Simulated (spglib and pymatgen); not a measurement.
# SrPb: one structure

SrPb: orthorhombic, a = 5.1106 Å, b = 12.2363 Å, c = 4.6829 Å, α = 90.00°, β = 90.00°, γ = 90.00°.

Give the spacings of the planes (3 -2 -1) and (3 3 -2) and the angle between them.

d(3 -2 -1) = 1.549 Å, d(3 3 -2) = 1.305 Å, angle between normals 36.9°; both lie in the zone [7 3 15].

Compute d for (3 -1 -2) and (2 -2 1) and their interplanar angle.

d(3 -1 -2) = 1.369 Å, d(2 -2 1) = 2.106 Å, angle between normals 64.0°; both lie in the zone [-5 -7 -4].

Give the spacings of the planes (-2 1 2) and (121) and the angle between them.

d(-2 1 2) = 1.709 Å, d(121) = 3.007 Å, angle between normals 81.7°; both lie in the zone [-3 4 -5].

The structure is the DFT-relaxed one (GGA, GGA+U or r2SCAN) of Materials Project entry mp-21093. Analysis: spglib and pymatgen, 0.01 Å.
